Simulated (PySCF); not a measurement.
Gas-phase reaction: 2 SnO + 2 HO2 ⇌ 2 SnO2 + H2O2

Computed with PySCF and rigid-rotor harmonic-oscillator thermochemistry at 1 bar. S°(298 K) at PBE0/def2-TZVP differs from the NASA 1993 table for H2O2 (-8 J/mol/K); whether the harmonic model or the table's entry is off was not settled. † marks an energy on the PBE0/def2-TZVP geometry and frequencies. MP2 and CCSD(T) freeze the core. Open shells (unrestricted): HO2 (multiplicity 2); the rest are closed-shell singlets. B3LYP is the form with VWN-RPA correlation. Sn: scalar-relativistic def2 core potential, no spin-orbit coupling. No R ln 2 is added for the mirror-image form of H2O2. SnO2: computed as isolated molecules; such fragments, hydroxides, amides, oligomers or adducts are transient or little studied in the gas. MP2 isn't extrapolated to the basis-set limit; its ΔH°(298 K) is -106.5 kJ in def2-SVP and -214.7 kJ in def2-TZVPP. CCSD(T) isn't extrapolated to the basis-set limit; its ΔH°(298 K) is -20.7 kJ in def2-SVP and -131.5 kJ in def2-TZVPP. The harmonic model lacks anharmonicity and excited electronic states, which grow with temperature; levels with a mode under 35 cm⁻¹ are left out. Internal rotation in H2O2 is treated as a harmonic vibration of one conformer, which makes the entropy rough. Warning, large T1 diagnostic: SnO, SnO2 (CCSD(T)/def2-SVP†, CCSD(T)/def2-TZVPP†).

ΔH° and ΔS° at 298 K: B3LYP/def2-TZVP† -78 kJ, -183 J/K; CCSD(T)/def2-SVP† -21 kJ, -183 J/K; CCSD(T)/def2-TZVPP† -132 kJ, -183 J/K; MP2/def2-TZVPP† -215 kJ, -183 J/K.

Question: With the heat capacities included, give log10 K (1 bar) at 500, 1400, 1600, 1800, 2500 K from B3LYP/def2-TZVP†, CCSD(T)/def2-SVP†, CCSD(T)/def2-TZVPP†, MP2/def2-TZVPP†.

Answer: 
| T (K) | B3LYP/def2-TZVP† | CCSD(T)/def2-SVP† | CCSD(T)/def2-TZVPP† | MP2/def2-TZVPP† |
|---|---|---|---|---|
| 500 | -1.3 | -7.3 | 4.3 | 13.0 |
| 1400 | -6.0 | -8.2 | -4.0 | -0.9 |
| 1600 | -6.3 | -8.2 | -4.6 | -1.9 |
| 1800 | -6.5 | -8.2 | -5.0 | -2.6 |
| 2500 | -6.9 | -8.1 | -5.8 | -4.1 |
